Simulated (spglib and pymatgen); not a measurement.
Space group R3m, hexagonal axes (No. 160); a = b = 4.2830 Å, c = 53.0338 Å, α = β = 90.00°, γ = 120.00°

```
atom  site  symmetry       x       y       z
----  ----  --------  ------  ------  ------
Li      3a        3m  0.0000  0.0000  0.1047
Ge      3a        3m  0.0000  0.0000  0.2984
Ge      3a        3m  0.0000  0.0000  0.8988
Ge      3a        3m  0.0000  0.0000  0.4981
Sb      3a        3m  0.0000  0.0000  0.7017
Te      3a        3m  0.0000  0.0000  0.0001
Te      3a        3m  0.0000  0.0000  0.6028
Te      3a        3m  0.0000  0.0000  0.2033
Te      3a        3m  0.0000  0.0000  0.8025
Te      3a        3m  0.0000  0.0000  0.4031
```

All Li atoms are moved by 0.15 Å along [001], the rest is kept.

**Question.** Which space group has the crystal after this change?

**Answer.** Trigonal, point group 3m (order 6, from 6), Pearson symbol hR10. (No energy is implied.) Sites in one of the equivalent settings:

Space group R3m, hexagonal axes (No. 160); a = 4.283 Å, b = 4.283 Å, c = 53.034 Å, α = 90.00°, β = 90.00°, γ = 120.00°

```csv
atom,site,symmetry,x,y,z
Li,3a,3m,0.0000,0.0000,0.1075
Ge,3a,3m,0.0000,0.0000,0.2984
Ge,3a,3m,0.0000,0.0000,0.8988
Ge,3a,3m,0.0000,0.0000,0.4981
Sb,3a,3m,0.0000,0.0000,0.7017
Te,3a,3m,0.0000,0.0000,0.0001
Te,3a,3m,0.0000,0.0000,0.6028
Te,3a,3m,0.0000,0.0000,0.2033
Te,3a,3m,0.0000,0.0000,0.8025
Te,3a,3m,0.0000,0.0000,0.4031
```

Coordinates from mp-1222357 of the Materials Project (computed, not measured). Analysis: spglib and pymatgen, 0.01 Å.
